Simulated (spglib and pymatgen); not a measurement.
```cif
data_Al4F4O16Sr12
_chemical_formula_sum 'Sr12 Al4 O16 F4'
_space_group_name_H-M_alt 'I4/mcm'
_space_group_IT_number 140
_space_group_name_Hall '-I 4 2c'
_cell_length_a 6.83578
_cell_length_b 6.83578
_cell_length_c 11.26261
_cell_angle_alpha 90.000
_cell_angle_beta 90.000
_cell_angle_gamma 90.000
loop_
_atom_site_label
_atom_site_type_symbol
_atom_site_symmetry_multiplicity
_atom_site_Wyckoff_symbol
_atom_site_fract_x
_atom_site_fract_y
_atom_site_fract_z
_atom_site_occupancy
Sr1 Sr 8 h 0.16874 0.33126 0.00000 1
Sr2 Sr 4 a 0.00000 0.00000 0.25000 1
Al1 Al 4 b 0.00000 0.50000 0.25000 1
O1 O 16 l 0.35775 0.14225 0.14808 1
F1 F 4 c 0.00000 0.00000 0.00000 1
```

Problem. List the strongest reflections for neutron radiation (λ = 1.5401 Å).

Solution. Simulated powder pattern, neutron, λ = 1.5401 Å (kinematic, ideal powder, no thermal factors, coherent scattering alone; the 30 strongest lines at most, above 1 %, up to 2θ = 90°):

```json
[
 {"2θ (°)": "30.56", "d (Å)": "2.922", "I/Imax (%)": "12", "hkl": "(202)"},
 {"2θ (°)": "36.90", "d (Å)": "2.433", "I/Imax (%)": "13", "hkl": "(114)"},
 {"2θ (°)": "37.16", "d (Å)": "2.417", "I/Imax (%)": "16", "hkl": "(220)"},
 {"2θ (°)": "37.91", "d (Å)": "2.371", "I/Imax (%)": "100", "hkl": "(213)"},
 {"2θ (°)": "41.51", "d (Å)": "2.173", "I/Imax (%)": "9.8", "hkl": "(204)"},
 {"2θ (°)": "41.74", "d (Å)": "2.162", "I/Imax (%)": "49", "hkl": "(310)"},
 {"2θ (°)": "48.44", "d (Å)": "1.877", "I/Imax (%)": "8.1", "hkl": "(006)"},
 {"2θ (°)": "49.66", "d (Å)": "1.834", "I/Imax (%)": "15", "hkl": "(224)"},
 {"2θ (°)": "50.26", "d (Å)": "1.813", "I/Imax (%)": "11", "hkl": "(215)"},
 {"2θ (°)": "54.13", "d (Å)": "1.692", "I/Imax (%)": "6.0", "hkl": "(323)"},
 {"2θ (°)": "55.81", "d (Å)": "1.645", "I/Imax (%)": "9.0", "hkl": "(206)"},
 {"2θ (°)": "57.10", "d (Å)": "1.611", "I/Imax (%)": "9.3", "hkl": "(330)"},
 {"2θ (°)": "60.50", "d (Å)": "1.529", "I/Imax (%)": "18", "hkl": "(420)"},
 {"2θ (°)": "61.03", "d (Å)": "1.517", "I/Imax (%)": "20", "hkl": "(413)"},
 {"2θ (°)": "63.62", "d (Å)": "1.461", "I/Imax (%)": "22", "hkl": "(404)"},
 {"2θ (°)": "65.82", "d (Å)": "1.417", "I/Imax (%)": "20", "hkl": "(316)"},
 {"2θ (°)": "66.32", "d (Å)": "1.408", "I/Imax (%)": "11", "hkl": "(008)"},
 {"2θ (°)": "69.95", "d (Å)": "1.343", "I/Imax (%)": "12", "hkl": "(424)"},
 {"2θ (°)": "70.44", "d (Å)": "1.335", "I/Imax (%)": "6.5", "hkl": "(415)"},
 {"2θ (°)": "75.09", "d (Å)": "1.264", "I/Imax (%)": "17", "hkl": "(406)"},
 {"2θ (°)": "77.76", "d (Å)": "1.227", "I/Imax (%)": "4.7", "hkl": "(327)"},
 {"2θ (°)": "78.08", "d (Å)": "1.223", "I/Imax (%)": "15", "hkl": "(336)"},
 {"2θ (°)": "78.55", "d (Å)": "1.216", "I/Imax (%)": "9.1", "hkl": "(228)"},
 {"2θ (°)": "79.17", "d (Å)": "1.208", "I/Imax (%)": "16", "hkl": "(440)"},
 {"2θ (°)": "79.64", "d (Å)": "1.202", "I/Imax (%)": "41", "hkl": "(523)"},
 {"2θ (°)": "81.50", "d (Å)": "1.180", "I/Imax (%)": "19", "hkl": "(318)"},
 {"2θ (°)": "83.35", "d (Å)": "1.158", "I/Imax (%)": "15", "hkl": "(219)"},
 {"2θ (°)": "84.28", "d (Å)": "1.148", "I/Imax (%)": "5.2", "hkl": "(532)"},
 {"2θ (°)": "85.05", "d (Å)": "1.139", "I/Imax (%)": "20", "hkl": "(600)"},
 {"2θ (°)": "88.27", "d (Å)": "1.106", "I/Imax (%)": "5.0", "hkl": "(525)"}
]
```

The structure is the DFT-relaxed one (GGA, GGA+U or r2SCAN) of Materials Project entry mp-15736. Worked out with spglib and pymatgen to 0.01 Å.
